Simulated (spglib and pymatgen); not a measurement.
```cif
data_Mg2Si4Sm4
_chemical_formula_sum 'Sm4 Mg2 Si4'
_space_group_name_H-M_alt 'P4/mbm'
_space_group_IT_number 127
_space_group_name_Hall '-P 4 2ab'
_cell_length_a 7.30186
_cell_length_b 7.30186
_cell_length_c 4.31314
_cell_angle_alpha 90.000
_cell_angle_beta 90.000
_cell_angle_gamma 90.000
loop_
_atom_site_label
_atom_site_type_symbol
_atom_site_symmetry_multiplicity
_atom_site_Wyckoff_symbol
_atom_site_fract_x
_atom_site_fract_y
_atom_site_fract_z
_atom_site_occupancy
Sm1 Sm 4 h 0.17927 0.32073 0.50000 1
Mg1 Mg 2 a 0.00000 0.00000 0.00000 1
Si1 Si 4 g 0.38441 0.11559 0.00000 1
```

Decompose the zone-centre vibrations into irreducible representations and say which are IR or Raman active.

Point group 4/mmm, 10 atoms in the primitive cell, 30 modes. Γ = 2A1g + 2A2g + 2B1g + 2B2g + 2Eg + A1u + 3A2u + 2B1u + 6Eu. Acoustic: A2u + Eu. IR active: 2A2u + 5Eu. Raman active: 2A1g + 2B1g + 2B2g + 2Eg. Silent: 2A2g + A1u + 2B1u. (Labels as in phonopy's character tables, standard setting.)

Can this crystal be polar, piezoelectric or chiral, and how many independent tensor components has it?


| Item | Result |
|---|---|
| Point group | 4/mmm |
| Centre of inversion | yes |
| Chiral (Sohncke) group | no |
| Spontaneous polarisation | forbidden |
| Dielectric tensor | 2 independent; non-zero ε11, ε22, ε33 |
| Piezoelectric tensor | all zero |
| Elastic tensor | 6 independent; non-zero C11, C12, C13, C22, C23, C33, C44, C55, C66 |

(Cartesian frame: a along x, b in the xy plane; Voigt indices.)

Coordinates from mp-1208848 of the Materials Project (computed, not measured). (spglib and pymatgen; tolerance 0.01 Å.)
